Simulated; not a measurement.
Input for the program: R-CAM-B3LYP/def2-TZVPPD on C5H8 (SMILES C=C/C=C\C). Files ending in .json are basis or fitting sets from the Basis Set Exchange.

Input for the program:
```yaml
crystal:
  periodic: [false, false, false]
  atoms:
    - {symbol: C, position_ang: [-2.05563800, -0.61227200, 0.00000700]}
    - {symbol: C, position_ang: [-1.23109600, 0.64044800, 0.00004900]}
    - {symbol: C, position_ang: [0.10563400, 0.73427300, 0.00002600]}
    - {symbol: C, position_ang: [1.05755500, -0.37440700, -0.00004400]}
    - {symbol: C, position_ang: [2.38358300, -0.19893600, -0.00003600]}
    - {symbol: H, position_ang: [-2.70508500, -0.64159700, 0.87713200]}
    - {symbol: H, position_ang: [-2.70512900, -0.64150800, -0.87708900]}
    - {symbol: H, position_ang: [-1.45133200, -1.51607900, -0.00005500]}
    - {symbol: H, position_ang: [-1.79366500, 1.56758600, 0.00010300]}
    - {symbol: H, position_ang: [0.54575600, 1.72564300, 0.00006400]}
    - {symbol: H, position_ang: [0.66526200, -1.38324200, -0.00010500]}
    - {symbol: H, position_ang: [3.06468900, -1.03771900, -0.00008800]}
    - {symbol: H, position_ang: [2.81927500, 0.79228500, 0.00002300]}
basis:
  gaussian:
    orbitals: def2-TZVPPD.json
hamiltonian:
  xc: {name: CAM-B3LYP}
scf: {lower_state_search: off}
```

Q: What total energy does the run end on?

A: -195.2629 hartree.

Q: How many basis functions does it have, and what does it roughly cost on one machine?

A: 321 functions; very roughly 7 core-seconds.
